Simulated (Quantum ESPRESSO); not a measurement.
# Input and output of a self-consistent single point for TePb (Fm-3m, 2 atoms in the cell) (Quantum ESPRESSO)

Method: PBE, PSlibrary ultrasoft (PBE) pseudopotentials (plane waves; Quantum ESPRESSO).

Input:

```fortran
&control
    calculation = 'scf',
    prefix = 'tepb',
    outdir = './tmp',
    pseudo_dir = './',
    tprnfor = .true.,
    tstress = .true.,
/
&system
    ibrav = 2,
    celldm(1) = 12.6057280294,
    nat = 2,
    ntyp = 2,
    ecutwfc = 55,
    ecutrho = 330,
    occupations = 'fixed',
    nbnd = 14,
/
&electrons
    conv_thr = 1.0d-9,
    mixing_beta = 0.7,
/
ATOMIC_SPECIES
Te   127.6000  Te.pbe-n-rrkjus_psl.1.0.0.UPF
Pb   207.2000  Pb.pbe-dn-rrkjus_psl.1.0.0.UPF
ATOMIC_POSITIONS crystal
Te    0.0000000000    0.0000000000    0.0000000000
Pb    0.5000000000    0.5000000000    0.5000000000
K_POINTS automatic
6 6 6  0 0 0
```

The program printed (abridged):

```
     file Te.pbe-n-rrkjus_psl.1.0.0.UPF: wavefunction(s)  5S renormalized
     file Pb.pbe-dn-rrkjus_psl.1.0.0.UPF: wavefunction(s)  6S 5D renormalized
     G-vector sticks info
     --------------------
     sticks:   dense  smooth     PW     G-vecs:    dense   smooth      PW
     Sum        1801    1201    361                50701    27581    4477

     bravais-lattice index     =            2
     lattice parameter (alat)  =      12.6057  a.u.
     unit-cell volume          =     500.7763 (a.u.)^3
     number of atoms/cell      =            2
     number of atomic types    =            2
     number of electrons       =        20.00
     number of Kohn-Sham states=           14
     kinetic-energy cutoff     =      55.0000  Ry
     charge density cutoff     =     330.0000  Ry
     scf convergence threshold =      1.0E-09
     mixing beta               =       0.7000
     number of iterations used =            8  plain     mixing
     Exchange-correlation= PBE
                           (   1   4   3   4   0   0   0)

     crystal axes: (cart. coord. in units of alat)
               a(1) = (  -0.500000   0.000000   0.500000 )
               a(2) = (   0.000000   0.500000   0.500000 )
               a(3) = (  -0.500000   0.500000   0.000000 )

     reciprocal axes: (cart. coord. in units 2 pi/alat)
               b(1) = ( -1.000000 -1.000000  1.000000 )
               b(2) = (  1.000000  1.000000  1.000000 )
               b(3) = ( -1.000000  1.000000 -1.000000 )

     ./Te.pbe-n-rrkjus_psl.1.0.0.UPF
     Pseudo is Ultrasoft + core correction, Zval =  6.0
     Using radial grid of 1245 points,  6 beta functions with:
     Q(r) pseudized with 0 coefficients

     ./Pb.pbe-dn-rrkjus_psl.1.0.0.UPF
     Pseudo is Ultrasoft + core correction, Zval = 14.0
     Using radial grid of 1281 points,  6 beta functions with:
     Q(r) pseudized with 0 coefficients

     atomic species   valence    mass     pseudopotential
     Te                6.00   127.60000     Te( 1.00)
     Pb               14.00   207.20000     Pb( 1.00)

     48 Sym. Ops., with inversion, found

   Cartesian axes

     site n.     atom                  positions (alat units)
         1        Te     tau(   1) = (   0.0000000   0.0000000   0.0000000  )
         2        Pb     tau(   2) = (  -0.5000000   0.5000000   0.5000000  )

     number of k points=    16
                       cart. coord. in units 2pi/alat
        k(    1) = (   0.0000000   0.0000000   0.0000000), wk =   0.0092593
        k(    2) = (  -0.1666667   0.1666667  -0.1666667), wk =   0.0740741
        k(    3) = (  -0.3333333   0.3333333  -0.3333333), wk =   0.0740741
   [... 13 lines left out ...]

     Dense  grid:    50701 G-vectors     FFT dimensions: (  54,  54,  54)

     Smooth grid:    27581 G-vectors     FFT dimensions: (  45,  45,  45)

     Initial potential from superposition of free atoms

     starting charge      19.9975, renormalised to      20.0000

     Self-consistent Calculation

     iteration #  1     ecut=    55.00 Ry     beta= 0.70
     Davidson diagonalization with overlap
     ethr =  1.00E-02,  avg # of iterations =  4.4

     Threshold (ethr) on eigenvalues was too large:
     Diagonalizing with lowered threshold

     Davidson diagonalization with overlap
     ethr =  2.48E-04,  avg # of iterations =  3.1

     total energy              =    -163.99015984 Ry
     estimated scf accuracy    <       0.04817803 Ry

     iteration #  2     ecut=    55.00 Ry     beta= 0.70
     Davidson diagonalization with overlap
     ethr =  2.41E-04,  avg # of iterations =  2.4

     total energy              =    -164.00241311 Ry
     estimated scf accuracy    <       0.02898944 Ry

     iteration #  3     ecut=    55.00 Ry     beta= 0.70
     Davidson diagonalization with overlap
     ethr =  1.45E-04,  avg # of iterations =  1.9

     total energy              =    -164.00891594 Ry
     estimated scf accuracy    <       0.00027746 Ry

   [... 2 blocks of this kind left out ...]

     iteration #  6     ecut=    55.00 Ry     beta= 0.70
     Davidson diagonalization with overlap
     ethr =  4.20E-09,  avg # of iterations =  3.4

     total energy              =    -164.00901784 Ry
     estimated scf accuracy    <       0.00000003 Ry

     iteration #  7     ecut=    55.00 Ry     beta= 0.70
     Davidson diagonalization with overlap
     ethr =  1.74E-10,  avg # of iterations =  2.7

     End of self-consistent calculation

          k = 0.0000 0.0000 0.0000 (  3479 PWs)   bands (ev):

   -10.5145 -10.5145 -10.5123 -10.5123 -10.5123  -5.1921   0.2553   5.0941
     5.0941   5.0941  10.0642  10.0642  10.0642  12.1073

          k =-0.1667 0.1667-0.1667 (  3452 PWs)   bands (ev):

   -10.5165 -10.5165 -10.5117 -10.5092 -10.5092  -4.9873  -0.2773   5.1564
     5.1564   5.3434   8.9812   9.2451   9.2451  11.9931

   [... 14 blocks of this kind left out ...]

     highest occupied, lowest unoccupied level (ev):     6.0814    6.9827

!    total energy              =    -164.00901785 Ry
     estimated scf accuracy    <          7.2E-10 Ry

     The total energy is the sum of the following terms:
     one-electron contribution =     -53.40813355 Ry
     hartree contribution      =      37.37903765 Ry
     xc contribution           =     -49.07543004 Ry
     ewald contribution        =     -98.90449191 Ry

     convergence has been achieved in   7 iterations

     Forces acting on atoms (cartesian axes, Ry/au):

     atom    1 type  1   force =     0.00000000    0.00000000    0.00000000
     atom    2 type  2   force =     0.00000000    0.00000000    0.00000000

     Total force =     0.000000     Total SCF correction =     0.000000

          total   stress  (Ry/bohr**3)                   (kbar)     P=      -20.89
  -0.00014203  -0.00000000  -0.00000000          -20.89       -0.00       -0.00
  -0.00000000  -0.00014203   0.00000000           -0.00      -20.89        0.00
  -0.00000000   0.00000000  -0.00014203           -0.00        0.00      -20.89

   JOB DONE.
```

The run converged in 7 iterations.

The starting cell comes from a database of computed structures (which also holds hypothetical and non-ambient phases and stackings), without a prior relaxation at this level. Its lattice was rescaled by a random factor within 2.5 % of one. Spin-orbit coupling is off.
